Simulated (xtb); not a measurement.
p-xylylene (C8H8), singlet, at a GFN2-xTB geometry; xtb with GFN1-xTB.

Here is a job for xtb.
```
$ xtb mol.xyz --gfn 1 --acc 0.0001 --json

# file mol.xyz
16

C     -2.78045275     0.04305073    -0.02230779
C     -1.43446936     0.02221040    -0.01150886
C     -0.69142123    -1.12919981     0.45459980
C      0.64875149    -1.14995017     0.46535211
C      1.43446936    -0.02221040     0.01150886
C      2.78045275    -0.04305073     0.02230779
C      0.69142123     1.12919981    -0.45459980
C     -0.64875149     1.14995017    -0.46535211
H     -3.36033028    -0.79828724     0.31628819
H     -3.32850064     0.90185278    -0.36995321
H     -1.26177444    -1.98121579     0.79752308
H      1.18688088    -2.01912919     0.81716883
H      3.36033028     0.79828724    -0.31628819
H      3.32850064    -0.90185278     0.36995321
H      1.26177444     1.98121579    -0.79752308
H     -1.18688088     2.01912919    -0.81716883
```

Problem. Write the output that xtb gives for this input, abridged.

Solution. 
```
   ID    Z sym.   atoms
    1    6 C      1-8
    2    1 H      9-16

           -------------------------------------------------
          |                Calculation Setup                |
           -------------------------------------------------

           -------------------------------------------------
          |                 G F N 1 - x T B                 |
           -------------------------------------------------

          ...................................................
          :                      SETUP                      :
          :.................................................:
          :  # basis functions                  48          :
          :  # atomic orbitals                  48          :
          :  # shells                           32          :
          :  # electrons                        40          :
          :  # halogen bonds                     0          :
          :  max. iterations                   250          :
          :  Hamiltonian                  GFN1-xTB          :
          :  restarted?                      false          :
          :  GBSA solvation                  false          :
          :  PC potential                    false          :
          :  electronic temp.          300.0000000     K    :
          :  accuracy                    0.0001000          :
          :  -> integral cutoff          0.6500000E+02      :
          :  -> integral neglect         0.1000000E-11      :
          :  -> SCF convergence          0.1000000E-09 Eh   :
          :  -> wf. convergence          0.2000000E-08 e    :
          :  Broyden damping             0.4000000          :
          :  net charge                          0          :
          :  unpaired electrons                  0          :
          ...................................................

 iter      E             dE          RMSdq      gap      omega  full diag
   1    -21.5104688 -0.215105E+02  0.957E+00    2.20       0.0  T
   2    -21.5429469 -0.324781E-01  0.577E+00    2.17       1.0  T
   3    -21.5364318  0.651507E-02  0.111E+00    2.20       1.0  T
   4    -21.5466175 -0.101857E-01  0.214E-01    2.17       1.0  T
   5    -21.5468224 -0.204955E-03  0.215E-02    2.17       1.2  T
   6    -21.5468262 -0.373210E-05  0.194E-03    2.17      12.9  T
   7    -21.5468262 -0.155464E-07  0.619E-04    2.17      40.4  T
   8    -21.5468262 -0.360155E-08  0.147E-05    2.17    1698.2  T
   9    -21.5468262  0.102673E-11  0.178E-05    2.17    1405.3  T
  10    -21.5468262 -0.147082E-11  0.651E-08    2.17  100000.0  T
  11    -21.5468262  0.177636E-13  0.103E-09    2.17  100000.0  T
  12    -21.5468262 -0.284217E-13  0.377E-11    2.17  100000.0  T

   *** convergence criteria satisfied after 12 iterations ***

         :::::::::::::::::::::::::::::::::::::::::::::::::::::
         ::                     SUMMARY                     ::
         :::::::::::::::::::::::::::::::::::::::::::::::::::::
         :: total energy             -21.149300280268 Eh    ::
         :: gradient norm              0.009437312559 Eh/a0 ::
         :: HOMO-LUMO gap              2.169021909909 eV    ::
         ::.................................................::
         :: SCC energy               -21.546826171857 Eh    ::
         :: -> electrostatic           0.000921918815 Eh    ::
         :: repulsion energy           0.404839439815 Eh    ::
         :: dispersion energy         -0.007313548226 Eh    ::
         :: halogen bond corr.         0.000000000000 Eh    ::
         :: add. restraining           0.000000000000 Eh    ::
         :: total charge              -0.000000000000 e     ::
         :::::::::::::::::::::::::::::::::::::::::::::::::::::

           -------------------------------------------------
          |                Property Printout                |
           -------------------------------------------------

    * Orbital Energies and Occupations

         #    Occupation            Energy/Eh            Energy/eV
      -------------------------------------------------------------
         1        2.0000           -0.6682924             -18.1852
       ...           ...                  ...                  ...
         8        2.0000           -0.5604945             -15.2518
         9        2.0000           -0.5601593             -15.2427
        10        2.0000           -0.5454070             -14.8413
        11        2.0000           -0.5277304             -14.3603
        12        2.0000           -0.5208536             -14.1731
        13        2.0000           -0.5169500             -14.0669
        14        2.0000           -0.5101220             -13.8811
        15        2.0000           -0.4912685             -13.3681
        16        2.0000           -0.4811153             -13.0918
        17        2.0000           -0.4703768             -12.7996
        18        2.0000           -0.4548330             -12.3766
        19        2.0000           -0.4452899             -12.1170
        20        2.0000           -0.3965918             -10.7918 (HOMO)
        21                         -0.3168817              -8.6228 (LUMO)
        22                         -0.2480480              -6.7497
        23                         -0.2072125              -5.6385
        24                         -0.1173780              -3.1940
        25                         -0.1157595              -3.1500
        26                         -0.1102091              -2.9989
        27                         -0.1076318              -2.9288
        28                         -0.0956101              -2.6017
        29                         -0.0899656              -2.4481
        30                         -0.0675708              -1.8387
        31                         -0.0526147              -1.4317
       ...                                ...                  ...
        48                          0.7153584              19.4659
      -------------------------------------------------------------
                  HL-Gap            0.0797101 Eh            2.1690 eV
             Fermi-level           -0.3567367 Eh           -9.7073 eV

  Mulliken/CM5 charges         n(s)   n(p)   n(d)
     1C    -0.08503 -0.18582   1.052  3.033  0.000
     2C     0.02013  0.00568   1.074  2.906  0.000
     3C    -0.03424 -0.08819   1.063  2.972  0.000
     4C    -0.03424 -0.08819   1.063  2.972  0.000
     5C     0.02013  0.00568   1.074  2.906  0.000
     6C    -0.08503 -0.18582   1.052  3.033  0.000
     7C    -0.03424 -0.08819   1.063  2.972  0.000
     8C    -0.03424 -0.08819   1.063  2.972  0.000
     9H     0.03482  0.08908   0.965  0.000  0.000
    10H     0.03482  0.08908   0.965  0.000  0.000
    11H     0.03186  0.08919   0.968  0.000  0.000
    12H     0.03186  0.08919   0.968  0.000  0.000
    13H     0.03482  0.08908   0.965  0.000  0.000
    14H     0.03482  0.08908   0.965  0.000  0.000
    15H     0.03186  0.08919   0.968  0.000  0.000
    16H     0.03186  0.08919   0.968  0.000  0.000

Wiberg/Mayer (AO) data.
largest (>0.10) Wiberg bond orders for each atom

 ---------------------------------------------------------------------------
     #   Z sym  total        # sym  WBO       # sym  WBO       # sym  WBO
 ---------------------------------------------------------------------------
     1   6 C    3.864 --     2 C    1.714     9 H    0.980    10 H    0.980
     2   6 C    3.991 --     1 C    1.714     8 C    1.119     3 C    1.119
     3   6 C    3.996 --     4 C    1.764     2 C    1.119    11 H    0.971
     4   6 C    3.996 --     3 C    1.764     5 C    1.119    12 H    0.971
     5   6 C    3.991 --     6 C    1.714     4 C    1.119     7 C    1.119
     6   6 C    3.864 --     5 C    1.714    13 H    0.980    14 H    0.980
     7   6 C    3.996 --     8 C    1.764     5 C    1.119    15 H    0.971
     8   6 C    3.996 --     7 C    1.764     2 C    1.119    16 H    0.971
     9   1 H    1.003 --     1 C    0.980
    10   1 H    1.003 --     1 C    0.980
    11   1 H    1.001 --     3 C    0.971
    12   1 H    1.001 --     4 C    0.971
    13   1 H    1.003 --     6 C    0.980
    14   1 H    1.003 --     6 C    0.980
    15   1 H    1.001 --     7 C    0.971
    16   1 H    1.001 --     8 C    0.971
 ---------------------------------------------------------------------------

Topologies differ in total number of bonds
Writing topology from bond orders to xtbtopo.mol

 dipole moment from electron density (au)
     X       Y       Z
  -0.0000   0.0000  -0.0000  total (Debye):    0.000

           -------------------------------------------------
          | TOTAL ENERGY              -21.149300280268 Eh   |
          | GRADIENT NORM               0.009437312559 Eh/α |
          | HOMO-LUMO GAP               2.169021909909 eV   |
           -------------------------------------------------

normal termination of xtb
```
